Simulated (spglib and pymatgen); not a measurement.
**Zr₃Hg in Pm-3n**

Space group Pm-3n (No. 223); a = 5.5912 Å, b = 5.5912 Å, c = 5.5912 Å, α = 90.00°, β = 90.00°, γ = 90.00°

| atom | site | symmetry | x | y | z |
|---|---|---|---|---|---|
| Zr | 6c | -4m.2 | 0.0000 | 0.5000 | 0.2500 |
| Hg | 2a | m-3. | 0.0000 | 0.0000 | 0.0000 |

### Question
Generate every atomic position in the conventional cell.

### Answer
8 atoms, in fractional coordinates:

```csv
atom,x,y,z
Zr,0.0000,0.5000,0.2500
Zr,0.0000,0.5000,0.7500
Zr,0.2500,0.0000,0.5000
Zr,0.5000,0.2500,0.0000
Zr,0.5000,0.7500,0.0000
Zr,0.7500,0.0000,0.5000
Hg,0.0000,0.0000,0.0000
Hg,0.5000,0.5000,0.5000
```

Coordinates from mp-1630 of the Materials Project (computed, not measured). By spglib and pymatgen, symprec 0.01 Å.
